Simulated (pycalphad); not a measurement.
All values are pycalphad results on the COST 507 light-alloy database (1999) (1 atm), not direct measurements. No gas phase is included, though pure Mg would boil below 1410 K. The data set is of 1999 and partly superseded. Not assessed as a whole: an extrapolation from subsystems, which can miss ternary compounds. Amounts are mole fractions of atoms.

**Question.** Give the equilibrium state of Mg-0.9577Cu-0.7913Al-0.5914Fe (wt.%) at 1410 K.

**Answer.** LIQUID, fraction 0.999, with 0.96 Cu, 0.76 Al, 0.37 Fe wt.%; BCC_A2, fraction 0.001, with 0.01 Cu, 12.7 Al, 87.2 Fe wt.%.

**Question.** Give the equilibrium state of Mg-0.9577Cu-0.7913Al-0.5914Fe (wt.%) at 1130 K.

**Answer.** LIQUID, fraction 0.996, with 0.96 Cu, 0.67 Al, 0.04 Fe wt.%; BCC_B2, fraction 0.004, with <0.01 Cu, 18.5 Al, 81.5 Fe wt.%.

BCC_A2 is bcc; BCC_B2 is ordered bcc (B2).
